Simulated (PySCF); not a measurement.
disilene cation (H4Si2), SMILES [SiH2]=[SiH2] (connectivity only; charge and spin as stated), charge +1, multiplicity 2.

Coordinates come from a PBE0-D3(BJ)/def2-TZVP optimisation. The multiplicity is an assumed one; other spin states were not compared.

All values below come from PBE0-D3(BJ)/def2-TZVP run with PySCF.

Frequencies are harmonic and unscaled.

Computed normal modes with their intensities:
```json
[
 {"mode": "1", "ν (cm⁻¹)": "354", "IR (km/mol)": "10.8", "moving atoms (share of kinetic energy)": "H 98 %"},
 {"mode": "2", "ν (cm⁻¹)": "369", "IR (km/mol)": "0.0", "moving atoms (share of kinetic energy)": "H 100 %"},
 {"mode": "3", "ν (cm⁻¹)": "393", "IR (km/mol)": "0.0", "moving atoms (share of kinetic energy)": "H 84 %, Si 16 %"},
 {"mode": "4", "ν (cm⁻¹)": "521", "IR (km/mol)": "0.0", "moving atoms (share of kinetic energy)": "Si 91 %, H 9 %"},
 {"mode": "5", "ν (cm⁻¹)": "536", "IR (km/mol)": "14.6", "moving atoms (share of kinetic energy)": "H 93 %"},
 {"mode": "6", "ν (cm⁻¹)": "599", "IR (km/mol)": "0.0", "moving atoms (share of kinetic energy)": "H 83 %, Si 17 %"},
 {"mode": "7", "ν (cm⁻¹)": "847", "IR (km/mol)": "100.8", "moving atoms (share of kinetic energy)": "H 95 %"},
 {"mode": "8", "ν (cm⁻¹)": "933", "IR (km/mol)": "0.0", "moving atoms (share of kinetic energy)": "H 93 %"},
 {"mode": "9", "ν (cm⁻¹)": "2280", "IR (km/mol)": "0.0", "moving atoms (share of kinetic energy)": "H 98 %"},
 {"mode": "10", "ν (cm⁻¹)": "2281", "IR (km/mol)": "0.1", "moving atoms (share of kinetic energy)": "H 98 %"},
 {"mode": "11", "ν (cm⁻¹)": "2323", "IR (km/mol)": "0.0", "moving atoms (share of kinetic energy)": "H 95 %"},
 {"mode": "12", "ν (cm⁻¹)": "2331", "IR (km/mol)": "0.1", "moving atoms (share of kinetic energy)": "H 95 %"}
]
```
